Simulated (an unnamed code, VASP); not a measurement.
# TePdSe: VASP beside the unnamed code

Aim: how closely do two programs agree when they are given the same cell, functional and k mesh? The cell is taken from a series of runs on this material, whose earlier steps may have relaxed, scaled, displaced or heated it; both programs get it as it stands.

Calculated with the unnamed code; plane waves, with VASP 6.6.1 beside it; PBE.

## (1) The structure

The cell holds 3 atoms: 1 Te, 1 Pd and 1 Se. Cell: a = 3.808 Å, b = 3.867 Å, c = 29.016 Å, α = 90.0°, β = 90.0°, γ = 119.5°. Vacuum lies along c.

As a file:

```
Te Pd Se
1.0
     3.80849    0.00000    0.00000
    -1.90425    3.36556    0.00000
     0.00000    0.00000   29.01636
Te Pd Se
1 1 1
Cartesian
  1.9042 1.1219 7.9275
  0.0000 2.2437 9.3411
  0.0000 0.0000 10.6132
```

## (2) VASP: single point, PBE

A single point takes one fixed geometry, so differences don't come from the geometry; what else differs is listed under the comparison.

Lines of VASP's logs that name or quote its potential files are left out.

Contents of INCAR:

```
SYSTEM = TePdSe
PREC = Accurate
ENCUT = 400
EDIFF = 1E-06
NELM = 120
ISMEAR = 0
SIGMA = 0.01
LREAL = .FALSE.
ALGO = Normal
GGA = PE
NBANDS = 17
LASPH = .TRUE.
LORBIT = 11
LWAVE = .FALSE.
LCHARG = .FALSE.
ISIF = 2
LDIPOL = .TRUE.
IDIPOL = 3
DIPOL = 0.5 0.5 0.32
LVHAR = .TRUE.
GGA_COMPAT = .FALSE.
EFERMI = MIDGAP
NELMDL = -8
KPAR = 2
```

Contents of POSCAR:

```
TePdSe
1.0
    3.8084910386     -0.0000000029      0.0000000000
   -1.9042455168      3.3655612152      0.0000000000
    0.0000000000      0.0000000000     29.0163566803
Te Pd Se
1 1 1
Direct
    0.6666666667      0.3333333333      0.2732081579
    0.3333333334      0.6666666667      0.3219253739
    0.0000000000      0.0000000000      0.3657651013
```

Contents of KPOINTS:

```
Automatic mesh
0
Gamma
8 8 1
0 0 0
```

PAW data sets: Te, Pd and Se (PBE family, release 64).

Launch:

```sh
> mpirun -np 2 vasp_std
```

Numbers of over 12 decimals in the logs are rounded to 6 here.

Output:

```text
[banner, memory and clock lines left out]
running    2 mpi-ranks, on    1 nodes
 distrk:  each k-point on    1 cores,    2 groups
 distr:  one band on    1 cores,    1 groups

 POSCAR found type information on POSCAR TePdSe
 POSCAR found :  3 types and       3 ions
 LDA part: xc-table for (Slater+PW92), standard interpolation
 POSCAR, INCAR and KPOINTS ok, starting setup
 FFT: planning ... GRIDC
 FFT: planning ... GRID_SOFT
 FFT: planning ... GRID
 WAVECAR not read
 entering main loop
       N       E                     dE             d eps       ncg     rms          rms(c)
DAV:   1     0.153656037847E+03    0.15366E+03   -0.58991E+03   714   0.732E+02
DAV:   2     0.197963354173E+01   -0.15168E+03   -0.14342E+03  1078   0.151E+02
DAV:   3    -0.128276110749E+02   -0.14807E+02   -0.14722E+02   806   0.597E+01
DAV:   4    -0.131361938891E+02   -0.30858E+00   -0.30824E+00  1070   0.101E+01
DAV:   5    -0.131412761813E+02   -0.50823E-02   -0.50821E-02  1028   0.113E+00
DAV:   6    -0.131413263936E+02   -0.50212E-04   -0.50212E-04  1074   0.108E-01
DAV:   7    -0.131413276174E+02   -0.12238E-05   -0.12237E-05  1060   0.148E-02
DAV:   8    -0.131413276286E+02   -0.11180E-07   -0.11188E-07   850   0.161E-03    0.101E+01
DAV:   9    -0.128276894822E+02    0.31364E+00   -0.46441E+00   939   0.215E+01    0.698E+00
DAV:  10    -0.126140055579E+02    0.21368E+00   -0.26010E+00   827   0.137E+01    0.316E+00
DAV:  11    -0.125494069224E+02    0.64599E-01   -0.34075E-01   905   0.388E+00    0.729E-01
DAV:  12    -0.125449317688E+02    0.44752E-02   -0.76312E-02   865   0.195E+00    0.301E-01
DAV:  13    -0.125430850850E+02    0.18467E-02   -0.18543E-02   919   0.583E-01    0.114E-01
DAV:  14    -0.125430851489E+02   -0.63849E-07   -0.14821E-03   893   0.223E-01    0.719E-02
[...]
DAV:  20    -0.125432357139E+02   -0.35129E-04   -0.22955E-06   719   0.493E-03    0.185E-03
DAV:  21    -0.125432620529E+02   -0.26339E-04   -0.10529E-06   709   0.332E-03    0.888E-04
DAV:  22    -0.125432729522E+02   -0.10899E-04   -0.31185E-07   732   0.155E-03    0.657E-04
DAV:  23    -0.125432802098E+02   -0.72575E-05   -0.19607E-07   728   0.109E-03    0.318E-04
DAV:  24    -0.125432836825E+02   -0.34728E-05   -0.64231E-08   755   0.793E-04    0.253E-04
DAV:  25    -0.125432852750E+02   -0.15925E-05   -0.46654E-08   744   0.511E-04    0.173E-04
DAV:  26    -0.125432863348E+02   -0.10598E-05   -0.22379E-08   644   0.363E-04    0.573E-05
DAV:  27    -0.125432866479E+02   -0.31312E-06   -0.48055E-09   705   0.210E-04
   1 F= -.12543287E+02 E0= -.12543287E+02  d E =-.227865-173
```

Parts of OUTCAR (step 2):

```text
ion  position               nearest neighbor table
   1  0.667  0.333  0.273-   2 2.62   2 2.62   2 2.65
   2  0.333  0.667  0.322-   3 2.55   3 2.55   3 2.58   1 2.62   1 2.62   1 2.65
   3  0.000  0.000  0.366-   2 2.55   2 2.55   2 2.58

  LATTYP: Found a base centered orthorhombic cell.
 ALAT       =     3.8084910386
 B/A-ratio  =     1.7673987832
 C/A-ratio  =     7.6188591193

 Subroutine GETGRP returns: Found  2 space group operations
 (whereof  2 operations were pure point group operations)

The static configuration has the point symmetry C_1h.

 Found     21 irreducible k-points:

   k-points           NKPTS =     21   k-points in BZ     NKDIM =     21   number of bands    NBANDS=     17

   dimension x,y,z NGX =    28 NGY =   28 NGZ =  192
   dimension x,y,z NGXF=    56 NGYF=   56 NGZF=  384

   ENCUT  =  400.0 eV  29.40 Ry    5.42 a.u.   6.21  6.31 47.32*2*pi/ulx,y,z

   NELECT =      22.0000    total number of electrons

 k-points in reciprocal lattice and weights: Automatic mesh
   0.00000000  0.00000000  0.00000000       0.016
   0.12500000  0.00000000  0.00000000       0.062
   0.25000000  0.00000000  0.00000000       0.062
   0.37500000  0.00000000  0.00000000       0.062
   0.50000000  0.00000000  0.00000000       0.031
  -0.00000000  0.12500000  0.00000000       0.031
   0.12500000  0.12500000  0.00000000       0.062
   0.25000000  0.12500000  0.00000000       0.062
   0.37500000  0.12500000  0.00000000       0.062
[...]
0.25000000  0.37500000  0.00000000       0.031
  -0.00000000  0.50000000  0.00000000       0.016

 dipolmoment           0.000000      0.000000      0.055403 electrons x Angstroem

 average (electrostatic) potential at core
       1 -97.5804       2 -84.3608       3 -61.1904

 E-fermi :  -2.6236

 k-point     1 :       0.0000    0.0000    0.0000
  band No.  band energies     occupation
    ...
      7      -6.2185      2.00000
      8      -4.7286      2.00000
      9      -3.5695      2.00000
     10      -2.9205      2.00000
     11      -2.8215      2.00000
     12      -0.8841      0.00000
     13      -0.7964      0.00000
     14       1.0186      0.00000
     15       1.8621      0.00000
     16       2.0045      0.00000
    ...

 k-point     2 :       0.1250    0.0000    0.0000
  band No.  band energies     occupation
    ...
      7      -6.3115      2.00000
      8      -4.8929      2.00000
      9      -3.4934      2.00000
     10      -3.2679      2.00000
     11      -3.0543      2.00000
     12      -1.6970      0.00000
     13      -1.0365      0.00000
     14       1.3383      0.00000
     15       2.1508      0.00000
     16       2.2473      0.00000
    ...

 k-point     3 :       0.2500    0.0000    0.0000
  band No.  band energies     occupation
    ...
      7      -6.3808      2.00000
      8      -5.3282      2.00000
      9      -4.2568      2.00000
     10      -3.6305      2.00000
     11      -3.3402      2.00000
     12      -2.3905      0.00000
     13      -1.1951      0.00000
     14       1.8875      0.00000
     15       2.3046      0.00000
     16       2.8214      0.00000
    ...

  Total        1.4031997      0.4953532      0.4837597     -0.0000000      0.2969888      0.0000000
  in kB        6.0447277      2.1338911      2.0839484     -0.0000000      1.2793734      0.0000000
  external PRESSURE =       3.4208557 kB  Pullay stress =       0.0000000 kB

  energy-cutoff  :      400.00
  volume of cell :      371.92
      direct lattice vectors                 reciprocal lattice vectors
     3.808491039 -0.000000003  0.000000000     0.262571184  0.148563633  0.000000000
    -1.904245517  3.365561215  0.000000000     0.000000000  0.297127265  0.000000000
     0.000000000  0.000000000 29.016356680     0.000000000  0.000000000  0.034463320

 POSITION                                       TOTAL-FORCE (eV/Angst)
 -----------------------------------------------------------------------------------
      1.90425      1.12185      7.92751        -0.000000     -0.131378     -0.214848
      0.00000      2.24371      9.34110         0.000000      0.043559      0.027192
      0.00000      0.00000     10.61317         0.000000      0.087819      0.187656
 -----------------------------------------------------------------------------------
    total drift:                               -0.000000     -0.000087     -0.000489

  FREE ENERGIE OF THE ION-ELECTRON SYSTEM (eV)
  ---------------------------------------------------
  free  energy   TOTEN  =       -12.5432866479 eV

  energy  without entropy=      -12.5432866479  energy(sigma->0) =      -12.54328665

 vacuum level on the upper side and lower side of the slab         2.529         1.747

 total charge
# of ion       s       p       d       tot
------------------------------------------
    1        1.392   1.904   0.050   3.346
    2        0.498   0.643   8.426   9.567
    3        1.483   2.221   0.039   3.743
--------------------------------------------------
tot          3.372   4.768   8.515  16.656

[... 3 further parts left out ...]
```

## (3) the unnamed code: single point, PBE

The unnamed code runs on its default PAW (the set named soft_2) files.

The same cell, functional and mesh now go to the unnamed code, which takes its cutoff from its data sets.

Contents of input.yaml:

```yaml
crystal:
  lattice:
    - [3.8084910386, -2.9e-09, 0.0]
    - [-1.9042455168, 3.3655612152, 0.0]
    - [0.0, 0.0, 29.0163566803]
  atoms:
    - { symbol: Te, position: [0.6666666667, 0.3333333333, 0.2732081579] }
    - { symbol: Pd, position: [0.3333333333, 0.6666666667, 0.3219253739] }
    - { symbol: Se, position: [0.0, 0.0, 0.3657651013] }
  periodic: [true, true, false]
kpoints:
  mp_grid: { grid: [8, 8, 1] }
scf:
  occupations: { method: fixed }
hamiltonian:
  xc: pbe
  pseudopotentials: { kind: paw }
output:
  optics:
    e_range: [0, 15]
    de: 0.05
    sigma: 0.1
    nscf_kmesh: { grid: [14, 14, 1] }
    bands: { spectra_wanted_up_to: 15 }
```

Launch:

```sh
> dft run input.yaml --threads 4 --pin off --max-ram 8192MiB --backend cpu --events-out ev --progress --plain --runs-dir out
```

Output:

```text
Engine: dft, x86_64-unknown-linux-gnu
Pseudopotentials: kind: paw
Pseudopotential: Te, paw, valence charge 16, recommended cutoff 420 eV (normal), Te.paw
Pseudopotential: Pd, paw, valence charge 18, recommended cutoff 420 eV (normal), Pd.paw
Pseudopotential: Se, paw, valence charge 16, recommended cutoff 420 eV (normal), Se.paw
Functional definition: PBE
  parameter kappa = 0.804
  parameter beta = 0.066725
  exchange = pbe_x(kappa = kappa, mu = beta*pi^2/3)
  correlation = pbe_c(beta = beta)
Crystal: 3 atoms, lattice volume = 371.923 Å³
Basis set: ecut = 420 eV, 7297 PW (Γ)
Bands: 30, of which v1, the nominal top of the filled ones, is band 25 counted from 1 (24 counted from 0)
Symmetry: 2 space group operations
Space group: Cm (ITA 8), of the structure as read, at distance tolerance 7.2e-5 Å
k-points: 21 of 64 (time reversal used)
Non-local potential: Te, projectors of the file, l = 0: 2, l = 1: 2, l = 2: 2, l = 3: 2
Non-local potential: Pd, projectors of the file, l = 0: 2, l = 1: 2, l = 2: 2, l = 3: 1
Non-local potential: Se, projectors of the file, l = 0: 2, l = 1: 2, l = 2: 3, l = 3: 1
PAW form: soft (Blöchl's): semilocal exchange-correlation on the pseudo side does not see the compensation charge
PAW one-centre angular grid: Te, 590 points (default); XC on 64 Gauss nodes
PAW one-centre angular grid: Pd, 590 points (default); XC on 64 Gauss nodes
PAW one-centre angular grid: Se, 590 points (default); XC on 64 Gauss nodes
Initial density: superposition of atomic densities (neutral atoms: chi_scale 0, normalization atom), corrected by the library's trained network
Initial wavefunctions: pseudopotential atomic-orbital guess
Functional: x = pbe(κ = 0.804, μ = 0.219515), c = pbe(β = 0.066725)
SCF iter   1: F=—  HF=-19422.567545 eV  |F-HF|=—  |Δ(HF+E_count)|=         —  Δρ=1.88e-3  dr2=2.12e-2  ethr=1.77e-3  ⟨swp⟩=6.9  Hψ=2964  notcnv=0  defer=63
preconditioner: auto → Resta (q_TF=auto, 1.953 Å⁻¹)  ε∞=2.1  [insulator: Δε(μ)=0.429 eV  Ē_g=8.641 eV  n_scr=48 (ndim 8)  ℏωp=9.0 eV  f_vac=0.777  ε∞_Penn≈2.1  vacuum switching on, ρ_ref=5.4e-3 e/Å³]
SCF iter   2: F=—  HF=-19422.565369 eV  |F-HF|=—  |Δ(HF+E_count)|=   2.18e-3  Δρ=2.22e-3  dr2=3.77e-2  ethr=4.24e-5  ⟨swp⟩=4.0  Hψ=1741  notcnv=0  defer=63
SCF iter   3: F=—  HF=-19422.561124 eV  |F-HF|=—  |Δ(HF+E_count)|=   4.24e-3  Δρ=4.67e-4  dr2=6.75e-3  ethr=4.24e-5  ⟨swp⟩=3.0  Hψ=864  notcnv=0  defer=63
SCF iter   4: F=—  HF=-19422.561057 eV  |F-HF|=—  |Δ(HF+E_count)|=   6.71e-5  Δρ=4.36e-4  dr2=3.58e-3  ethr=1.35e-5  ⟨swp⟩=3.3  Hψ=897  notcnv=0  defer=63
SCF iter   5: F=—  HF=-19422.560967 eV  |F-HF|=—  |Δ(HF+E_count)|=   9.03e-5  Δρ=2.37e-4  dr2=9.53e-4  ethr=7.15e-6  ⟨swp⟩=1.6  Hψ=633  notcnv=0  defer=63
SCF iter   6: F=—  HF=-19422.560960 eV  |F-HF|=—  |Δ(HF+E_count)|=   6.98e-6  Δρ=4.50e-5  dr2=2.53e-5  ethr=1.91e-6  ⟨swp⟩=2.0  Hψ=836  notcnv=0  defer=63
SCF iter   7: F=—  HF=-19422.560966 eV  |F-HF|=—  |Δ(HF+E_count)|=   6.51e-6  Δρ=1.30e-5  dr2=1.27e-6  ethr=5.06e-8  ⟨swp⟩=2.7  Hψ=962  notcnv=0  defer=63
SCF iter   8: F=—  HF=-19422.560939 eV  |F-HF|=—  |Δ(HF+E_count)|=   2.70e-5  Δρ=2.74e-6  dr2=3.37e-8  ethr=2.54e-9  ⟨swp⟩=3.6  Hψ=1284  notcnv=0  defer=63
SCF iter   9: F=—  HF=-19422.560939 eV  |F-HF|=—  |Δ(HF+E_count)|=   1.59e-8  Δρ=9.17e-7  dr2=4.27e-9  ethr=6.74e-11  ⟨swp⟩=3.2  Hψ=1196  notcnv=0  defer=63
SCF iter  10: F=—  HF=-19422.560939 eV  |F-HF|=—  |Δ(HF+E_count)|=  9.82e-11  Δρ=2.70e-7  dr2=3.48e-10  ethr=8.54e-12  ⟨swp⟩=3.2  Hψ=1318  notcnv=0  defer=63
SCF iter  11: F=—  HF=-19422.560939 eV  |F-HF|=—  |Δ(HF+E_count)|=  2.87e-10  Δρ=9.61e-8  dr2=9.35e-11  ethr=1.00e-12  ⟨swp⟩=3.0  Hψ=1010  notcnv=0  defer=63
SCF iter  12: F=—  HF=-19422.560939 eV  |F-HF|=—  |Δ(HF+E_count)|=  3.64e-11  Δρ=6.16e-8  dr2=9.02e-11  ethr=1.00e-12  ⟨swp⟩=1.9  Hψ=732  notcnv=0  defer=63
SCF iter  13: F=-19422.560939 eV  HF=-19422.560939 eV  |F-HF|=8.00e-11  |Δ(HF+E_count)|=  7.28e-12  Δρ=1.92e-8  dr2=3.51e-12  ethr=1.00e-12  ⟨swp⟩=21.5  Hψ=4030  notcnv=0
SCF 1 converged in 13 iterations: F = -19422.560939 eV  dr2 = 3.51e-12
  greatest PAW one-centre occupation: 1.000 electrons in one spin orbital (limit 2), on the Se atom at site 2 (counted from 0), in its partial waves of l = 2
NSCF: frozen V_eff on 57 k-points
NSCF: frozen V_eff on 1 k-points
[...]
output.optics: what the bands over the 93 summed would add to eps1, eps2 and the energy-loss function is held between a lower and an upper bound (7 Lanczos steps). eps1, eps2 and their loss function (loss_summed_bands) are given on every row as the summed bands alone make them. Along an axis, on a row where the two bounds hold the loss function to about 1 % of the greater of itself and 0.5 % of |1/eps|, its cell (loss_completed) is given, with the completed eps1 and eps2 that it is formed of (a cell that is left empty reads nan in the table and null in the record). The two bounds hold it so along every axis on all 301 rows up to 15.000 eV. [rest of the remark cut]
SCF converged after 13 iterations
Free energy (F): -19422.560939 eV
Harris-Foulkes:  -19422.560939 eV  (|F-HF|=8.00e-11)
Internal energy: -19422.560939 eV  (E = F + TS)
E sigma→0 (E₀):  -19422.560939 eV
Fermi energy:    -4.957661 eV
--- Per-component energies (eV) ---
  E_band       = -1677.833936
  E_kinetic    = 811.274642
  E_local      = -110021.019376  (includes V_loc(G=0)·N_el)
  E_nonlocal   = -689.311527
  E_hartree    = 54562.687007
  E_xc         = -396.798008
  E_vxc        = -413.431964  (∫ρ·V_xc dr)
  E_paw        = -10323.898458  (= ΣΔE_a)
  E_vpaw       = -490.719356  (= ΣTr[D̂ρ^β])
  E_aug_tail   = -0.000583  (compensation charges beyond the density's cutoff)
  E_ewald      = 46634.505364
  E_smearing   = -0.000000  (= −TS)
  E_closure    = 0.000000  (closes the sum)
  Σ components = -19422.560939   (vs F -19422.560939, Δ=0.00e0)
--- Band table (eV; the first three rows and the last of 21) ---
  k-point 0: bands = [... 21 lower, -6.8652, -5.7004, -5.0572, -4.9577, -3.0157, -2.9278, -1.1205 (-1.1217°), -0.2243, ... 1 higher]
  k-point 1: bands = [... 21 lower, -7.0436, -5.7010, -5.3837, -5.1231, -3.8860, -3.0786, -0.8094 (-0.8115°), 0.0521, ... 1 higher]
  k-point 2: bands = [... 21 lower, -7.5000, -6.4142, -5.6715, -5.5371, -4.5410, -3.2168, -0.2630 (-0.2644°), 0.2359, ... 1 higher]
  k-point 20: bands = [... 21 lower, -7.8620, -7.3564, -7.0594, -6.0290, -4.5562, -3.6594, 0.4546 (0.4546°), 1.2458, ... 1 higher]
  ° read free of the cell's end (the report's vacuum.weakly_bound_levels)
```

Run time: 100 s. Hardware: 4 threads of Intel Xeon Platinum 8488C (Sapphire Rapids), shared host; peak memory 2.4 GiB.

## (4) Comparison

Known differences besides the potentials themselves: fixed occupations in the unnamed code, narrow Gaussian smearing in VASP; the unnamed code cuts the interaction across the vacuum, VASP repeats the sheet with a dipole correction (LDIPOL); the data sets hold 50 valence electrons in the unnamed code (on its default PAW (the set named soft_2) files) and 22 in VASP; the cutoff is 420 eV in the unnamed code and 400 eV in VASP. Total energies have different zeros and are not compared.

Compared:

```csv
quantity,unnamed code,VASP,difference
gap on the k mesh (eV),0.401,0.396,+0.006
```

A gap on the mesh is an upper bound, since the band edges may lie between its points. Where the cell holds vacuum, a pressure given here is an average over it and none of the material.

## (5) Results

* difference in gap on the k mesh (single point, PBE): 0.0056 eV

What this shows: The difference in gap on the k mesh is 0.0056 eV (single point, PBE), within the 0.08 eV picked in this series as the mark of a large difference. The data sets hold unlike numbers of valence electrons (50 in the unnamed code and 22 in VASP), so part of the differences may come from the potentials. How closely two codes agree says nothing of how well the functional describes the real material.

[Lines on the potential files, build, host, timing and source positions are cut from VASP's logs without a mark.]

[Logs are printed without paths, hosts, clocks, repeated set-up lines and the standing remarks that a program may print on its own settings, such as how far it seeks lower states.]

[Hosts, paths, dates, database ids (printed as entryN), source tags and the programs' standing remarks are cut or masked in the printed files.]

[VASP runs that did not converge can be left out without a line of their own.]
